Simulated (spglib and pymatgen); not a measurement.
**HfMo2 structure problem**

HfMo2: hexagonal, a = 5.3485 Å, b = 5.3485 Å, c = 17.3695 Å, α = 90.00°, β = 90.00°, γ = 120.00°.

Task: Give the spacings of the planes (113) and (2 -1 -1) and the angle between them.

Result: d(113) = 2.428 Å, d(2 -1 -1) = 2.643 Å, angle between normals 67.4°; both lie in the zone [2 7 -3].

Task: Give the spacings of the planes (3 -2 1) and (021) and the angle between them.

Result: d(3 -2 1) = 1.742 Å, d(021) = 2.296 Å, angle between normals 100.0°; both lie in the zone [-4 -3 6].

Task: Compute d for (102) and (3 3 -2) and their interplanar angle.

Result: d(102) = 4.087 Å, d(3 3 -2) = 0.887 Å, angle between normals 44.6°; both lie in the zone [-6 8 3].

The structure is the DFT-relaxed one (GGA, GGA+U or r2SCAN) of Materials Project entry mp-1191083. Worked out with spglib and pymatgen to 0.01 Å.
